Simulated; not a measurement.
Input file for the program: R-RI-MP2/aug-cc-pVTZ on C2H3N (SMILES CC#N) with ghost functions, monomers drawn apart or pushed together. Files ending in .json are basis or fitting sets from the Basis Set Exchange.

Input for the program:
```yaml
crystal:
  periodic: [false, false, false]
  atoms:
    - {symbol: C, position_ang: [0.15073125, 0.36013034, -0.57135148]}
    - {symbol: C, position_ang: [1.10027084, 1.07372156, 0.26615639]}
    - {symbol: N, position_ang: [1.84544905, 1.63150634, 0.94090748]}
    - {symbol: H, position_ang: [-0.48138258, 1.06646376, -1.11001158]}
    - {symbol: H, position_ang: [0.67917842, -0.26233395, -1.29378977]}
    - {symbol: H, position_ang: [-0.47757741, -0.27507242, 0.05396431]}
basis:
  gaussian:
    orbitals: aug-cc-pVTZ
    fitting: {mean_field: def2-universal-JKFIT, correlation: aug-cc-pVTZ-RIFIT.json}
    ghost_atoms:
      - {symbol: As, position_ang: [-0.10356630, -0.48114697, 3.82470202]}
      - {symbol: H, position_ang: [1.36405645, -0.72996874, 4.13634907]}
      - {symbol: H, position_ang: [-0.56454495, -1.07847231, 5.15086818]}
      - {symbol: H, position_ang: [-0.05900335, 0.93041884, 4.38876306]}
magnetization: {spin_polarized: false}
correlation: {method: mp2, electrons: outside_noble_gas}
scf: {lower_state_search: off}
```

Program output:

```
WARN dft: RAYON_NUM_THREADS=1 ignored (pool sized by the plan → 1); use --threads N
Functional definition: HF
these checks for a lower state are left out or cut short: stability, starts, cluster_reference, orbital_swaps, neighbouring_geometries, increment
integrals: 0.45 GiB planned
601 factors; integrals over basis functions are off by at most 1.1e0 eV
mean field: 0.73 GiB planned
mean field evaluation 1: about -3588.5133 eV, gradient 3.2e1 eV
mean field evaluation 2: about -3590.2797 eV, gradient 2.2e1 eV
mean field evaluation 4: about -3591.2215 eV, gradient 1.6e0 eV
mean field evaluation 8: about -3591.2301 eV, gradient 3.0e-4 eV
mean field -3591.23014350 eV, -131.9752735504 hartree, gradient 1.1e-6 eV, S^2 0.000000; 0 other end points of the search recorded, 0 dependent functions left out
3 core orbitals not correlated
785 factors; their error is unknown
reference -3591.23014350 eV, -131.9752735504 hartree; 8, 8 occupied and 324, 324 virtual orbitals, 785 factors
second order -14.20631630 eV of doubles, -0.00000000 eV of singles
Total energy: -3605.43645980 eV, -132.4973460452 hartree
Checks for a lower state left out: stability, starts, cluster_reference, orbital_swaps, neighbouring_geometries, increment
```

The run converged.

Cost: around 4 core-seconds (rough).
